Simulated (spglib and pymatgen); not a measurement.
Film: Nd2InNi2, Pbam (No. 55), a = 7.5333 Å, b = 7.7220 Å, c = 3.7739 Å, α = β = γ = 90.00°.

Substrate: Pt, Fm-3m (No. 225), a = b = c = 3.9432 Å, α = β = γ = 90.00°; face (111).

### Question
Find a small coincidence cell for low-index faces of Nd2InNi2 on Pt (111), and its misfit.

### Answer
This is not unique; one that fits is lattice matching after Zur and McGill, cells up to 250 Å², about 3 % in length and 1 % in angle, strain as put on the film; geometry alone, chemistry at the interface ignored.

```csv
film face,film meshes,substrate meshes,area (Å²),side 1 (Å),side 2 (Å),angle (°),strain 1 (%),strain 2 (%)
(100),7,30,202.0,8.36,24.31,83.4,-2.7,+1.6
(010),none,–,–,–,–,–,–,–
(001),none,–,–,–,–,–,–,–
(110),6,35,235.6,7.38,32.16,83.4,-2.3,-1.3
```

Pt: Structure: Materials Project mp-126, relaxed with DFT.

The structure is the DFT-relaxed one (GGA, GGA+U or r2SCAN) of Materials Project entry mp-1079588. Worked out with spglib and pymatgen to 0.01 Å.
